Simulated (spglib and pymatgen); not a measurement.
This cell was written in a non-standard basis with a shifted origin.

```cif
data_Fe2Li12N8
_chemical_formula_sum 'Fe2 Li12 N8'
_space_group_name_H-M_alt 'P 1'
_space_group_IT_number 1
_cell_length_a 8.12203
_cell_length_b 9.15993
_cell_length_c 6.47705
_cell_angle_alpha 45.000
_cell_angle_beta 37.111
_cell_angle_gamma 55.674
loop_
_space_group_symop_operation_xyz
  'x, y, z'
loop_
_atom_site_label
_atom_site_type_symbol
_atom_site_fract_x
_atom_site_fract_y
_atom_site_fract_z
_atom_site_occupancy
Fe1 Fe 0.30698 0.73922 0.06999 1
Fe2 Fe 0.80698 0.23922 0.56999 1
Li1 Li 0.80698 0.95440 0.56999 1
Li2 Li 0.91872 0.73922 0.95825 1
Li3 Li 0.30698 0.45440 0.06999 1
Li4 Li 0.80698 0.52404 0.00035 1
Li5 Li 0.69524 0.23922 0.18173 1
Li6 Li 0.80698 0.95440 0.13963 1
Li7 Li 0.30698 0.02404 0.50035 1
Li8 Li 0.30698 0.02404 0.06999 1
Li9 Li 0.80698 0.52404 0.56999 1
Li10 Li 0.41872 0.73922 0.45825 1
Li11 Li 0.19524 0.23922 0.68173 1
Li12 Li 0.30698 0.45440 0.63963 1
N1 N 0.62159 0.00473 0.98987 1
N2 N 0.62159 0.47371 0.52089 1
N3 N 0.12159 0.73922 0.48987 1
N4 N 0.12159 0.73922 0.02089 1
N5 N 0.99237 0.23922 0.61909 1
N6 N 0.99237 0.23922 0.15011 1
N7 N 0.49237 0.50473 0.11909 1
N8 N 0.49237 0.97371 0.65011 1
```

Q: Determine the space group and list the independent atoms.

A: Tetragonal, point group 4/mmm, Pearson symbol tP22; the primitive cell holds 22 atoms. Sites, in one of the equivalent choices of origin:

Space group P4₂/nmc, origin choice 1 (No. 137); a = b = 6.4771 Å, c = 4.9005 Å, α = β = γ = 90.00°

```json
[
 {"atom": "Li", "site": "4d", "symmetry": "2mm.", "x": "0.0000", "y": "0.5000", "z": "0.1117"},
 {"atom": "Li", "site": "8f", "symmetry": "..2", "x": "0.2848", "y": "0.2848", "z": "0.0000"},
 {"atom": "Fe", "site": "2a", "symmetry": "-4m2", "x": "0.0000", "y": "0.0000", "z": "0.0000"},
 {"atom": "N", "site": "8g", "symmetry": ".m.", "x": "0.2345", "y": "0.0000", "z": "0.1854"}
]
```

Coordinates from mp-1029739 of the Materials Project (computed, not measured). By spglib and pymatgen, symprec 0.01 Å.
